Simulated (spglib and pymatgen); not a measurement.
Space group I4/mmm (No. 139); a = b = 8.791 Å, c = 5.050 Å, α = β = γ = 90.00°

```csv
atom,site,symmetry,x,y,z
Nd,2a,4/mmm,0.0000,0.0000,0.0000
Al,8i,m2m.,0.0000,0.3421,0.0000
Al,8j,m2m.,0.0000,0.2233,0.5000
Fe,8f,..2/m,0.2500,0.2500,0.2500
```

Problem. Describe the stacking of atomic layers parallel to (110) and the surface mesh of an ideal cut.

Solution. Surface mesh 5.050 Å × 6.710 Å, angle 112.1°, area 31.39 Å². The stacking repeats (up to a lateral shift) every 6.217 Å. Layers (atoms within 0.1 Å grouped), per mesh:

```tsv
layer	height (Å)	atoms	gap to next (Å)
1	0.00	Fe2 Nd	1.39
2	1.39	Al2	0.74
3	2.13	Al2	0.98
4	3.11	Fe2	0.98
5	4.09	Al2	0.74
6	4.83	Al2	1.39
```

Coordinates from mp-1104273 of the Materials Project (computed, not measured). Worked out with spglib and pymatgen to 0.01 Å.
